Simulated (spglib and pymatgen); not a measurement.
Given:

```xyz
26
Lattice="8.3887 -4.0005 0.0000 8.3887 4.0005 0.0000 -5.3415 0.0000 18.7036" Properties=species:S:1:pos:R:3 pbc="T T T"
Cs     9.2080    -1.7232    12.1076
Cs     2.2279     1.7232     6.5960
Cs    -0.4428    -1.7232    15.9478
Cs    11.8788     1.7232     2.7558
Cs     7.5307     2.1657     8.1882
Cs     3.9052    -2.1657    10.5153
Cs     6.5760     2.1657     1.1635
Cs     4.8600    -2.1657    17.5400
Sn     8.3384    -1.8660     2.8839
Sn     3.0976     1.8660    15.8197
Sn     5.7683    -1.8660     6.4679
Sn     5.6677     1.8660    12.2357
Te     7.3428    -1.7810     8.6631
Te     4.0932     1.7810    10.0404
Te     6.7640    -1.7810     0.6887
Te     4.6720     1.7810    18.0149
Te     3.1098    -2.3633     6.6674
Te     8.3262     2.3633    12.0361
Te    10.9969    -2.3633     2.6843
Te     0.4391     2.3633    16.0192
Te     8.4003     0.5129     4.4243
Te     3.0357    -0.5129    14.2792
Te     5.7064     0.5129     4.9275
Te     5.7295    -0.5129    13.7761
Te     7.0534    -3.6593     4.6759
Te     4.3826     3.6593    14.0277
```

Q: Find the space group, the conventional cell and the occupied Wyckoff positions.

A: Monoclinic, point group 2/m, Pearson symbol mS52; the primitive cell holds 26 atoms. Sites, in one of the equivalent choices of origin:

Space group C2/c (No. 15); a = 16.7774 Å, b = 8.0010 Å, c = 19.4513 Å, α = 90.00°, β = 105.94°, γ = 90.00°

| atom | site | symmetry | x | y | z |
|---|---|---|---|---|---|
| Cs | 8f | 1 | 0.2549 | 0.2846 | 0.1473 |
| Cs | 8f | 1 | 0.0882 | 0.2293 | 0.4378 |
| Sn | 8f | 1 | 0.0461 | 0.7332 | 0.1542 |
| Te | 8f | 1 | 0.4149 | 0.2226 | 0.0368 |
| Te | 8f | 1 | 0.2989 | 0.2954 | 0.3565 |
| Te | 8f | 1 | 0.0760 | 0.4359 | 0.2365 |
| Te | 4e | 2 | 0.0000 | 0.0427 | 0.7500 |

The structure is the DFT-relaxed one (GGA, GGA+U or r2SCAN) of Materials Project entry mp-505014. (spglib and pymatgen; tolerance 0.01 Å.)
